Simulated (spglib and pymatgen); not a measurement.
```cif
data_Ag4Er4S8
_chemical_formula_sum 'Er4 Ag4 S8'
_space_group_name_H-M_alt 'I41/amd :1'
_space_group_IT_number 141
_space_group_name_Hall 'I 4bw 2bw -1bw'
_cell_length_a 5.38570
_cell_length_b 5.38570
_cell_length_c 11.83846
_cell_angle_alpha 90.000
_cell_angle_beta 90.000
_cell_angle_gamma 90.000
loop_
_atom_site_label
_atom_site_type_symbol
_atom_site_symmetry_multiplicity
_atom_site_Wyckoff_symbol
_atom_site_fract_x
_atom_site_fract_y
_atom_site_fract_z
_atom_site_occupancy
Er1 Er 4 b 0.00000 0.00000 0.50000 1
Ag1 Ag 4 a 0.00000 0.00000 0.00000 1
S1 S 8 e 0.00000 0.00000 0.27153 1
```

### Question
List the strongest reflections for Cu Kα1 radiation (λ = 1.54056 Å).

### Answer
Simulated powder pattern, Cu Kα1, λ = 1.54056 Å (kinematic, ideal powder, no thermal factors, no anomalous dispersion; the 30 strongest lines at most, above 1 %, up to 2θ = 90°):

| 2θ (°) | I/Imax (%) | hkl |
|---|---|---|
| 18.08 | 12 | (101) |
| 27.83 | 100 | (112) |
| 30.17 | 51 | (004) |
| 33.24 | 83 | (200) |
| 38.10 | 4.1 | (211) |
| 41.63 | 3.5 | (105) |
| 45.50 | 64 | (204) |
| 47.72 | 29 | (220) |
| 52.17 | 22 | (116) |
| 54.28 | 3.3 | (215) |
| 56.15 | 30 | (312) |
| 57.50 | 31 | (224) |
| 62.63 | 1.1 | (321) |
| 62.74 | 5.2 | (008) |
| 69.79 | 9.2 | (400) |
| 72.87 | 13 | (208) |
| 73.38 | 15 | (316) |
| 75.14 | 1.3 | (325) |
| 76.72 | 5.9 | (332) |
| 77.88 | 13 | (404) |
| 79.53 | 13 | (420) |
| 82.48 | 9.6 | (228) |
| 83.71 | 1.5 | (219) |
| 84.67 | 1.0 | (415) |
| 85.90 | 6.5 | (1 1 10) |
| 87.35 | 20 | (424) |

Structure: Materials Project mp-36029, relaxed with DFT. (spglib and pymatgen; tolerance 0.01 Å.)
